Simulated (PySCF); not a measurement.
CH$_{6}$BCl$_{2}$N (SMILES CB(Cl)Cl.N), singlet, geometry from GFN2-xTB; PBE0/6-31G, polarisability (PySCF).

Input for PySCF:
```python
from pyscf import gto, scf, dft
from pyscf.prop import polarizability

mol = gto.M(
    atom='''
B    -0.209556   -0.099724   -0.196433
Cl    0.183573    1.689850   -0.022714
Cl    0.248723   -1.061280    1.304465
C    -1.679228   -0.408075   -0.763474
H    -1.869894    0.114464   -1.698411
H    -2.447569   -0.088965   -0.064268
H    -1.832333   -1.471676   -0.933237
N     0.919553   -0.600508   -1.289943
H     0.843493   -1.605419   -1.438864
H     1.835805   -0.388267   -0.894962
H     0.807729   -0.095193   -2.167416
''',
    basis='6-31g',
    charge=0,
    spin=0,
    verbose=3,
)

mf = dft.RKS(mol)
mf.xc = 'pbe0'
mf.kernel()
alpha = mf.Polarizability().polarizability()[2, 2]
print('alpha_zz =', alpha)
```

The log (banner, timings and long lists left out):

```
site-packages/pyscf/prop/efg/rhf.py:45: UserWarning: Module EFG is under testing
  warnings.warn('Module EFG is under testing')
site-packages/pyscf/prop/efg/dhf.py:30: UserWarning: Module EFG is under testing
  warnings.warn('Module EFG is under testing')
site-packages/pyscf/prop/zfs/uhf.py:40: UserWarning: Module ZFS is under testing
  warnings.warn('Module ZFS is under testing')
site-packages/pyscf/prop/gtensor/uhf.py:43: UserWarning: Module g-tensor is under testing
  warnings.warn('Module g-tensor is under testing')
site-packages/pyscf/prop/gtensor/uks.py:41: UserWarning: Module g-tensor is under testing
  warnings.warn('Module g-tensor is under testing')
site-packages/pyscf/prop/hfc/uks.py:35: UserWarning: Module HFC is under testing
  warnings.warn('Module HFC is under testing')
site-packages/pyscf/prop/magnetizability/rhf.py:39: UserWarning: Module magnetizability is under testing
  warnings.warn('Module magnetizability is under testing')
site-packages/pyscf/prop/magnetizability/uhf.py:37: UserWarning: Module magnetizability is under testing
  warnings.warn('Module magnetizability is under testing')
site-packages/pyscf/prop/magnetizability/rks.py:37: UserWarning: Module magnetizability is under testing
  warnings.warn('Module magnetizability is under testing')
site-packages/pyscf/prop/magnetizability/uks.py:39: UserWarning: Module magnetizability is under testing
  warnings.warn('Module magnetizability is under testing')
site-packages/pyscf/prop/polarizability/uhf.py:34: UserWarning: Module polarizability is under testing
  warnings.warn('Module polarizability is under testing')
site-packages/pyscf/prop/polarizability/rks.py:29: UserWarning: Module polarizability is under testing
  warnings.warn('Module polarizability is under testing')
site-packages/pyscf/prop/polarizability/uks.py:29: UserWarning: Module polarizability is under testing
  warnings.warn('Module polarizability is under testing')
converged SCF energy = -1041.29966510818
alpha_zz = 46.2541177577277
```
